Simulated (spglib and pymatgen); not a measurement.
La$_{2}$Si$_{3}$Rh in P6/mmm

Space group P6/mmm (No. 191); a = b = 8.2880 Å, c = 4.3684 Å, α = β = 90.00°, γ = 120.00°

```
atom  site  symmetry       x       y       z
----  ----  --------  ------  ------  ------
La      1b     6/mmm  0.0000  0.0000  0.5000
La      3g       mmm  0.5000  0.5000  0.5000
Si      6l       mm2  0.1665  0.3331  0.0000
Rh      2c      -6m2  0.3333  0.6667  0.0000
```

In the conventional cell, repeated periodically, the La atom at (0.0000, 0.0000, 0.5000) of the first cell is removed; no atom relaxes.

Give the symmetry of the changed crystal and its independent sites.

Hexagonal, point group 6/mmm (order 24, from 24), Pearson symbol hP11. Sites in one of the equivalent settings:

Space group P6/mmm (No. 191); a = b = 8.2880 Å, c = 4.3684 Å, α = β = 90.00°, γ = 120.00°

| atom | site | symmetry | x | y | z |
|---|---|---|---|---|---|
| La | 3g | mmm | 0.5000 | 0.5000 | 0.5000 |
| Si | 6l | mm2 | 0.1665 | 0.3331 | 0.0000 |
| Rh | 2c | -6m2 | 0.3333 | 0.6667 | 0.0000 |

Structure: Materials Project mp-1211323, relaxed with DFT. By spglib and pymatgen, symprec 0.01 Å.
